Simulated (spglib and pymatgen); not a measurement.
Space group P6/mmm (No. 191); a = b = 5.267 Å, c = 4.001 Å, α = β = 90.00°, γ = 120.00°

| atom | site | symmetry | x | y | z |
|---|---|---|---|---|---|
| La | 1a | 6/mmm | 0.0000 | 0.0000 | 0.0000 |
| Ni | 2c | -6m2 | 0.3333 | 0.6667 | 0.0000 |
| Rh | 3g | mmm | 0.5000 | 0.5000 | 0.5000 |

Problem. Decompose the zone-centre vibrations into irreducible representations and say which are IR or Raman active.

Solution. Point group 6/mmm, 6 atoms in the primitive cell, 18 modes. Γ = B1g + E2g + 3A2u + B1u + B2u + 4E1u + E2u. Acoustic: A2u + E1u. IR active: 2A2u + 3E1u. Raman active: E2g. Silent: B1g + B1u + B2u + E2u. (Labels as in phonopy's character tables, standard setting.)

The structure is the DFT-relaxed one (GGA, GGA+U or r2SCAN) of Materials Project entry mp-1018742. Worked out with spglib and pymatgen to 0.01 Å.
